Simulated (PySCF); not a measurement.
Input file for PySCF: R-B3LYP/3-21G on C3H6O2 (SMILES CCC(=O)O).

```python
from pyscf import gto, scf, dft, mp
from pyscf.data.elements import chemcore

mol = gto.M(
    atom='''
    C    -1.45223581    0.18461569    0.26138098
    C    -0.21131093   -0.32599304   -0.45492111
    C     1.07347781    0.13380916    0.18457158
    O     1.17131241    0.83136308    1.15972636
    O     2.15610900   -0.33945880   -0.48021317
    H    -2.35223371   -0.17463170   -0.23857067
    H    -1.47615319    1.27401083    0.27387777
    H    -1.47384828   -0.15503891    1.29659731
    H    -0.18862490   -0.00377630   -1.49964938
    H    -0.18629292   -1.41877076   -0.48685834
    H     2.93980052   -0.00612926   -0.01594132
    ''',
    basis='3-21g',
    charge=0, spin=0, verbose=3, max_memory=1800)
mf = dft.RKS(mol, xc='b3lyp')
mf.conv_tol = 1e-8
mf.max_cycle = 100
mf.kernel()
if not mf.converged:
    mf = mf.newton().run(mf.mo_coeff, mf.mo_occ)
```

It printed:

```
converged SCF energy = -266.914064183434
```

The run converged.

Cost: about 3 core-seconds (a rough figure).
